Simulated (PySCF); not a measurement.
Si(H)(F)(vinyl)(NH2) (C₂H₆FNSi), SMILES C=C[SiH](N)F.

Geometry optimised at ωB97X-D3(BJ)/def2-SVP. The structure was generated by enumeration, and PubChem lists no compound with its InChIKey, so it may never have been made. One conformer was computed; it need not be the lowest.

Method: PySCF with PBE/def2-TZVP.

The molecule is in vacuum.

| Quantity | Value |
|---|---|
| total energy | -523.67651 hartree |
| highest occupied level | -6.47 eV |
| lowest empty level | -1.64 eV |
| orbital gap | 4.83 eV |
| dipole moment | 0.368 e·Å |
| quadrupole, principal values (traceless, Buckingham form, about the centre of nuclear charge) | -6.64, -1.01, 7.65 D·Å |
| mean static polarisability | 57.0 bohr³ (8.45 Å³) |
| polarisability, principal values | 46.9, 50.9, 73.3 bohr³ |
